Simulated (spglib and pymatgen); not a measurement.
Space group Pnma (No. 62); a = 7.9605 Å, b = 5.8453 Å, c = 11.3433 Å, α = 90.00°, β = 90.00°, γ = 90.00°

| atom | site | symmetry | x | y | z |
|---|---|---|---|---|---|
| Tl | 4c | .m. | 0.1779 | 0.2500 | 0.0884 |
| Tl | 4c | .m. | 0.0259 | 0.7500 | 0.2736 |
| Se | 4c | .m. | 0.2130 | 0.2500 | 0.4286 |
| O | 4c | .m. | 0.0156 | 0.2500 | 0.3834 |
| O | 4c | .m. | 0.2276 | 0.2500 | 0.5751 |
| O | 8d | 1 | 0.3088 | 0.0153 | 0.3803 |

Primitive lattice vectors (Å):
```
 7.9605   0.0000   0.0000
 0.0000   5.8453   0.0000
 0.0000   0.0000  11.3433
```

Task: Give the reciprocal lattice vectors (with 2π) and the volume of the Brillouin zone.

Result: rows in 1/Å:
```
0.7893  0.0000  0.0000
0.0000  1.0749  0.0000
0.0000  0.0000  0.5539
```

Zone volume 0.4700 Å⁻³.

Task: How many irreducible k-points remain of a Γ-centred 4×6×4 mesh, with time reversal?

Result: 36 of 96.

Coordinates from mp-4449 of the Materials Project (computed, not measured). Analysis: spglib and pymatgen, 0.01 Å.
